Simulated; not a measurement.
Input and output of a self-consistent single point for SnO (P1, 4 atoms in the cell) (unnamed code).

Method of the run: PBE0, PAW files made with PBE (plane waves; the unnamed code).

```yaml
crystal:
  lattice:
    - [3.81370, 0.00000, 0.00000]
    - [0.00000, 3.81370, 0.00000]
    - [0.00000, 0.00000, 4.88691]
  atoms:
    - { symbol: Sn, position: [0.99942, 0.49014, 0.23622] }
    - { symbol: Sn, position: [0.49885, 0.00336, 0.75788] }
    - { symbol: O, position: [0.50405, 0.50601, 0.00927] }
    - { symbol: O, position: [0.99768, 0.00049, 0.99662] }
```

Reference input (self-consistent single point, DFT, PBE0, plane waves, PAW files made with PBE): basis.ecutwfc = 420 eV; kpoints.mp_grid.grid = 4 4 3; kpoints.mp_grid.shift = 0.5 0.5 0.5; hamiltonian.xc = pbe0; hamiltonian.pseudopotentials = {kind: paw} (the program's default PAW files); scf.occupations.method = gaussian; scf.occupations.width = 0.02 eV. This run's input differs from it in these lines:

Input for the unnamed code:
```diff
@@ -12,3 +12,3 @@
 basis:
-  ecutwfc: 420.0
+  ecutwfc: 485.0
 kpoints:
```

Log, with long lists cut:

```
   [... inner SCF lines left out ...]
SCF 1 stopped early in 5 iterations: F = -13183.542822 eV  dr2 = 7.43e-5
Functional: x = 0.75 pbe(κ = 0.804, μ = 0.2195149727645171) + 0.25 exact, c = pbe(β = 0.06672455060314922)
Exchange kernel: α = 0.2500, full range, Wigner–Seitz truncation, v(0) = 7765.7038 eV·Å³, q-mesh 4×4×3, nearest image of the exchange supercell L = 14.66 Å, …
SCF 2 stopped early in 6 iterations: F = -13189.745963 eV  dr2 = 6.95e-6
hybrid outer 1: dexx = +2.542e-2 eV, tail = 1.36e-4 eV
   [... lines left out ...]
hybrid outer 2: dexx = +4.973e-6 eV, tail = 7.95e-8 eV, Δε = 3.79e-3 eV (about 1.14e-4 eV left of the loop's levels), ΔF = 1.12e-2 eV/Å (tail 1.93e-3)
Exchange kernel: α = 0.2500, full range, Wigner–Seitz truncation, v(0) = 7765.7038 eV·Å³, q-mesh 4×4×3, nearest image of the exchange supercell L = 14.66 Å, …
SCF 4 converged in 2 iterations: F = -13189.744934 eV  dr2 = 8.29e-10
hybrid outer 3: dexx = +3.118e-9 eV, tail = 1.74e-9 eV, Δε = 6.81e-5 eV (about 1.16e-5 eV left of the loop's levels), ΔF = 2.34e-4 eV/Å (tail 2.27e-4)
hybrid SCF converged: 3 outer / 15 inner (+5 warm-up), last move |dexx| = 3.12e-9 eV, tail = 1.74e-9 eV
Stability not checked (fock_operator)
Free energy (F): -13189.744934 eV
Frozen-core exchange: fock
Internal energy: -13189.744934 eV  (E = F + TS)
E sigma→0 (E₀):  -13189.744934 eV
Fermi energy:    10.053684 eV
--- Forces (eV/Å), atoms counted from 1 ---
  atom   1  Sn     0.03626873     0.18868257    -0.43048892
  atom   2  Sn     0.02117043    -0.06093256     0.85631384
  atom   3  O     -0.19197139    -0.17862931    -0.40975400
  atom   4  O      0.13452477     0.05088439    -0.01606493
--- Stress (GPa, compression-positive) ---
       -1.238213       0.002845       0.108256
        0.002845      -2.576354       0.379299
        0.108256       0.379299      -2.121690
  P = ⅓ Tr σ = -1.9788 GPa (-19.788 kbar)
  The stress holds the Pulay correction. Without it, at fixed plane waves, as pw.x and ABINIT print it: P = -1.9916 GPa
```

The run converged, with 20 iterations in all over 4 SCF loops. Against the reference run the free energy drops by 1.1 meV/atom, the pressure stays at -1.98 GPa, the largest force moves little (0.858 to 0.859 eV/Å) and the gap on the mesh stays at 2.399 eV.

The starting cell comes from a database of computed structures (which also holds hypothetical and non-ambient phases and stackings), without a prior relaxation at this level. Its atoms were displaced at random from the sites of space group no. 129. The unnamed code's pressure includes its estimate of the finite-basis (Pulay) stress. The shifted mesh does not hold Γ, so a gap read on it misses any band edge there.

Cost on one core of a shared machine: roughly 2 min.
